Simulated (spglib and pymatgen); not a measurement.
A powder of GdHoAl₆ is hexagonal.

Simulated powder pattern, Co Kα, λ = 1.79026 Å (kinematic, ideal powder, no thermal factors, no anomalous dispersion; the 18 strongest lines at most, above 1 %, up to 2θ = 90°):

```csv
2θ (°),I/Imax (%)
18.99,26
29.60,100
33.20,48
38.53,24
45.07,94
45.91,21
51.76,13
57.12,25
57.83,21
59.33,8.7
61.44,13
69.70,16
71.65,9.9
77.50,18
78.12,8.1
84.39,17
86.96,13
87.56,19
```

**Question.** Index the lines and give the lattice centring and cell parameters.

**Answer.** Centring P, a = b = 6.2656 Å, c = 4.5901 Å, α = β = 90.00°, γ = 120.00°. Lines: 18.99° (1 0 -1 0), 29.60° (1 0 -1 1), 33.20° (1 1 -2 0), 38.53° (2 0 -2 0), 45.07° (2 0 -2 1), 45.91° (0002), 51.76° (2 1 -3 0), 57.12° (2 1 -3 1), 57.83° (1 1 -2 2), 59.33° (3 0 -3 0), 61.44° (2 0 -2 2), 69.70° (2 2 -4 0), 71.65° (2 1 -3 2), 77.50° (3 1 -4 1), 78.12° (3 0 -3 2), 84.39° (2 0 -2 3), 86.96° (4 0 -4 1), 87.56° (2 2 -4 2). The structure behind the pattern has space group P-6m2 (No. 187); the lines alone need not fix it.

The structure is the DFT-relaxed one (GGA, GGA+U or r2SCAN) of Materials Project entry mp-1224644. Analysis: spglib and pymatgen, 0.01 Å.
